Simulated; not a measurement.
# F_i (6-fold void) in MgTiF6 from one Python script

Aim: charge states, host run and transition levels of F_i (6-fold void) in MgTiF6 from one script on the program's Python interface. The model is a cell of 64 host atoms with 1 F put in.

Main program and level: unnamed code; plane-wave PAW DFT, PBEsol; Python script: charge states of a defect supercell, host, and levels with image-charge correction and alignment.

## (1) The starting structure

The cell holds 65 atoms: 8 Mg, 8 Ti and 49 F. Cell: a = 10.888 Å, b = 10.888 Å, c = 10.888 Å, α = 59.8°, β = 59.8°, γ = 59.8°. It derives from MgTiF6 (space group R-3). Nearest the centre at fractional (0.103, 0.103, 0.103): F65 at 0.00 Å, F20 at 2.26 Å, F35 at 2.26 Å, F16 at 2.26 Å, F14 at 2.67 Å, F23 at 2.67 Å, F37 at 2.67 Å, Ti2 at 2.74 Å.

As a file:

```xyz
65
Lattice="5.4311 3.1357 8.9006 -5.4311 3.1357 8.9006 0.0000 -6.2713 8.9006" Properties=species:S:1:pos:R:3 pbc="T T T"
Mg    0.0000    0.0000    6.6754
Ti    0.0000    0.0000    0.0000
F     1.4609    0.7034    5.5280
F    -1.3396    0.9135    5.5280
F     0.1213    1.6168    7.8229
F     1.3396   -0.9135    7.8229
F    -1.4609   -0.7034    7.8229
F    -0.1213   -1.6168    5.5280
Mg    0.0000   -3.1357   11.1257
Ti    0.0000   -3.1357    4.4503
F     1.4609   -2.4323    9.9783
F    -1.3396   -2.2222    9.9783
F     0.1213   -1.5188   12.2732
F     1.3396   -4.0491   12.2732
F    -1.4609   -3.8390   12.2732
F    -0.1213   -4.7525    9.9783
Mg   -2.7156    1.5678   11.1257
Ti   -2.7156    1.5678    4.4503
F    -1.2547    2.2712    9.9783
F    -4.0551    2.4813    9.9783
F    -2.5943    3.1847   12.2732
F    -1.3760    0.6544   12.2732
F    -4.1764    0.8645   12.2732
F    -2.8369   -0.0490    9.9783
Mg   -2.7156   -1.5678   15.5760
Ti   -2.7156   -1.5678    8.9006
F    -1.2547   -0.8645   14.4286
F    -4.0551   -0.6544   14.4286
F    -2.5943    0.0490   16.7235
F    -1.3760   -2.4813   16.7235
F    -4.1764   -2.2712   16.7235
F    -2.8369   -3.1847   14.4286
Mg    2.7156    1.5678   11.1257
Ti    2.7156    1.5678    4.4503
F     4.1764    2.2712    9.9783
F     1.3760    2.4813    9.9783
F     2.8369    3.1847   12.2732
F     4.0551    0.6544   12.2732
F     1.2547    0.8645   12.2732
F     2.5943   -0.0490    9.9783
Mg    2.7156   -1.5678   15.5760
Ti    2.7156   -1.5678    8.9006
F     4.1764   -0.8645   14.4286
F     1.3760   -0.6544   14.4286
F     2.8369    0.0490   16.7235
F     4.0551   -2.4813   16.7235
F     1.2547   -2.2712   16.7235
F     2.5943   -3.1847   14.4286
Mg    0.0000    3.1357   15.5760
Ti    0.0000    3.1357    8.9006
F     1.4609    3.8390   14.4286
F    -1.3396    4.0491   14.4286
F     0.1213    4.7525   16.7235
F     1.3396    2.2222   16.7235
F    -1.4609    2.4323   16.7235
F    -0.1213    1.5188   14.4286
Mg    0.0000    0.0000   20.0263
Ti    0.0000    0.0000   13.3509
F     1.4609    0.7034   18.8788
F    -1.3396    0.9135   18.8788
F     0.1213    1.6168   21.1738
F     1.3396   -0.9135   21.1738
F    -1.4609   -0.7034   21.1738
F    -0.1213   -1.6168   18.8788
F     0.0000    0.0000    2.7405
```

The host's dielectric constants go in as inputs: 2.24 for the electrons alone, (6.35, 6.35, 6.38) with the ions, from a response run on this crystal (DFPT, PBEsol) at that run's own cell.

The cell's shortest repeat is 10.9 Å.

## (2) The script

The script is meant to run each charge state in one cell with one kind of occupations, so that the energies compare, and then the host's unit cell on the matching mesh, with a search for its band edges. The last call forms corrections, levels and formation energies from the saved runs.

The input, run.py:

```python
import dft as az
from dft.input_file.blocks import ChemicalPotentialInput, HostRunInput, PlaceLevelsInput

# F_i (6-fold void) in MgTiF6
STATES = [(-1, None), (0, 1), (1, None)]  # charge, total moment
EPSILON, STATIC = 2.24, (6.35, 6.35, 6.38)

host = az.Crystal.from_extxyz("host.extxyz")
defect = (
    host.supercell(2, 2, 2)
    .atom("F", (0.205264, 0.205264, 0.205264), symmetry=False)
)


def settings(calculation):
    return calculation.functional("pbesol").basis(420, xc_grid=2, grid_basis="typed")


runs = []
for charge, moment in STATES:
    name = f"q{charge:+d}_m{moment}.run"
    state = settings(defect.calculation()).kpoints(1, 1, 1, shift=(0.25, 0.25, 0.25)).occupations("fermi_dirac", width=0.005)
    state = state.charge(charge).scf(max_iterations=80)
    if moment is not None:
        state = state.spin("collinear", total=moment, lock="hard")
    state = state.charged_corrections(epsilon=EPSILON, static_epsilon=STATIC, defect_position=(0.102632, 0.102632, 0.102632)).forces()
    state = state.relax(force_tolerance=0.02, max_steps=80, displacement_amplitude=0.05, displacement_seed=1611)
    try:
        outcome = state.band_table().checkpoint(write=name).run(threads=8, pin="off", max_ram="13800MiB")
    except (az.NonConvergedError, az.RefusalError) as failure:
        print(f"{name}: {type(failure).__name__}: {str(failure)[:300]}")
        continue
    report = outcome.report
    runs.append(name)
    print(f"{name}: F = {report['free_energy_ev']:.4f} eV, moment {report['magnetization_mub']:.3f}, {report['n_iterations']} iterations in the last SCF")

bulk = settings(host.calculation()).kpoints(2, 2, 2, shift=(0.25, 0.25, 0.25), path=["VBM", "CBM"], intervals=1).occupations("fixed").scf(self_checks="high").forces()
bulk = bulk.relax(force_tolerance=0.02)
outcome = bulk.basis(precision="f64").checkpoint(write="host.run").run(threads=8, pin="off", max_ram="13800MiB")
print(f"bulk: F = {outcome.report['free_energy_ev']:.4f} eV, band edges {outcome.report['band_edges_ev']}")

potentials = {
    "F": ChemicalPotentialInput(energy=-797.64292, dataset="<sha256 of the dataset>"),  # F2 molecule
}
levels = az.place_levels(PlaceLevelsInput(host=HostRunInput(run="host.run"), states=runs, chemical_potentials=potentials))
for level in levels.record.defects[0].levels:
    print(f"({level.upper_charge:+d}/{level.lower_charge:+d}) at {level.above_valence_ev:.3f} eV above the valence edge")
print(levels)
```

The input, host.extxyz:

```
8
Lattice="2.715558101791244 1.5678282010692441 4.4502970955634975 -2.715558101791244 1.5678282010692441 4.4502970955634975 2.5895700743637278e-17 -3.1356564021384887 4.4502970955634975" Properties=species:S:1:pos:R:3 pbc="T T T"
Mg       0.00000000      -0.00000000       6.67544564
Ti       0.00000000       0.00000000       0.00000000
F        1.46087838       0.70337501       5.52795798
F       -1.33957981       0.91347028       5.52795798
F        0.12129857       1.61684529       7.82293330
F        1.33957981      -0.91347028       7.82293330
F       -1.46087838      -0.70337501       7.82293330
F       -0.12129857      -1.61684529       5.52795798
```

On the command line:

```
$ python run.py
```

Numbers of over 12 decimals in the logs are rounded to 6 here.

The log of the run:

```text
[... repeated set-up lines and file paths are left out, and long positions are rounded to six places ...]
q-1_mNone.run: F = -74393.4765 eV, moment 0.000, 7 iterations in the last SCF
q+0_m1.run: F = -74394.6005 eV, moment 1.000, 3 iterations in the last SCF
q+1_mNone.run: F = -74394.9358 eV, moment 0.000, 3 iterations in the last SCF
bulk: F = -9199.7657 eV, band edges [-0.284812, 4.492802]
(+1/+0) at 0.184 eV above the valence edge
(+0/-1) at 1.512 eV above the valence edge
(+1/0) 0.184 eV above the valence edge, 4.540 eV under the conduction edge
(0/-1) 1.512 eV above the valence edge, 3.211 eV under the conduction edge
formation energy of charge +1: +0.985 eV with the Fermi level at the valence edge
formation energy of charge 0: +1.168 eV with the Fermi level at the valence edge
formation energy of charge -1: +2.681 eV with the Fermi level at the valence edge
  edges by pbesol, gap 4.723 eV; the host is sampled to repeats of 10.86 Å
  the defect's cells are sampled to repeats of 10.86 Å, like sampling
  charge +1: -74394.5410 eV with its correction of +0.395 eV, at epsilon [6.35, 6.35, 6.38], aligned at sites: +0.0573 eV, mean over 20 atomic sites at or beyond 5.43 Å from the defect at [0.1026, 0.1026, 0.1026], with +0.000000 for the charge's moments and [...]
  charge 0: +0.000 eV for its dipole among its images, +0.000 omitted
  charge -1: -74393.3312 eV with its correction of +0.145 eV, at epsilon [6.35, 6.35, 6.38], aligned at sites: +0.1923 eV, mean over 20 atomic sites at or beyond 5.43 Å from the defect at [0.1026, 0.1026, 0.1026], with +0.037885 for the charge's moments and [...]
  of states[2] (q+1_mNone.run): how wide its charge is, is not read beside other atoms or cores, and a band state would take no correction. [...]
  of states[1] (q+0_m1.run): its displacements don't fall off away from the defect: farther atoms stand 0.179 Å off the host's places. [...]
  of states[0] (q-1_mNone.run): how wide its charge is, is not read beside other atoms or cores, and a band state would take no correction. [...]
```

It took 15 min on 8 threads of Arm Neoverse V2, shared host; peak memory 0.62 GiB.

Formation energy by charge state (elemental references; gap 4.72 eV):

| charge | at valence top (eV) | at conduction bottom (eV) |
| --- | --- | --- |
| +1 | 0.98 | 5.71 |
| 0 | 1.17 | 1.17 |
| −1 | 2.68 | -2.04 |

Fermi level (eV), lowest formation energy (eV) and a bar from the least value:
```
     0.00       0.98 ############################
     0.43       1.17 ##############################
     0.86       1.17 ##############################
     1.29       1.17 ##############################
     1.72       0.96 ############################
     2.15       0.54 ########################
     2.58       0.10 ####################
     3.01      -0.33 ################
     3.44      -0.75 ############
     3.86      -1.18 ########
     4.29      -1.61 ####
     4.72      -2.04
```

Transition levels lie at 0.18 eV (+1/0) and 1.51 eV (0/−1) above the valence top. The formation energy turns negative for some Fermi levels (elemental references), which would push the Fermi level away from there.

## (3) Summary of results

```yaml
gap_of_the_host: 4.72 eV
level_plus_1_over_0: 0.18 eV from the valence top
level_0_minus_1: 1.51 eV from the valence top
```

**Reading.** Between neighbouring charges the script places (+1/0) at 0.18 and (0/−1) at 1.51 eV above the valence top, in a gap of 4.72 eV. The image-charge corrections reach 0.40 eV. It also warns that far atoms have moved. The edges that the host run prints, 4.78 eV apart, are those of its mesh; the gap comes from the search along the path. The program calls the alignment of potentials doubtful for this cell, and part of the corrections rests on it. Under elemental-reference conditions the lowest formation energy of the charges run is negative for Fermi levels from 2.68 to 4.72 eV. Only the listed charges were run, so further levels can't show. What this leaves open: one k-point off the zone centre stands for the whole zone; PBEsol makes the gap too small and tends to spread out bound carriers; where a gas molecule sets a chemical potential or the host's formation energy, its binding is uncorrected.

[Logs are printed without paths, hosts, clocks, repeated set-up lines and the standing remarks that a program may print on its own settings, such as how far it seeks lower states.]

[Hosts, paths, dates, database ids (printed as entryN), source tags and the programs' standing remarks are cut or masked in the printed files.]

[For some hosts the program warned that the k-mesh of the response run may be too coarse for force constants and the static dielectric constant; such warnings are not shown here.]
